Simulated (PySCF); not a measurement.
Gas-phase reaction: C₃H₈ + 3 SiH₂Br₂ → (CH₃)₃Si + 2 SiHBr₃ + 3 H

Energies from PySCF, thermal terms from the rigid-rotor harmonic-oscillator model, ideal gas at 1 bar. † marks an energy on the PBE0/def2-TZVP geometry and frequencies; other levels use their own. Open shells (unrestricted): (CH₃)₃Si (multiplicity 2), H (multiplicity 2); the rest are closed-shell singlets. Br: all electrons, no relativistic terms. (CH₃)₃Si: computed as isolated molecules; such fragments, hydroxides, amides, oligomers or adducts are transient or little studied in the gas.

ωB97M-V/def2-TZVP† gives ΔH°(298 K) = 752 kJ.

**Question.** What do PBE0/def2-TZVP, LDA/def2-TZVP†, r2SCAN/def2-TZVP† give?

**Answer.** PBE0/def2-TZVP: 722 kJ; LDA/def2-TZVP†: 777 kJ; r2SCAN/def2-TZVP†: 721 kJ. For scale, ΔH°(298 K) is 752 kJ at this level, 756 kJ at ωB97X-V/def2-TZVP†, and runs from 619 to 1153 kJ over the 19 levels computed.
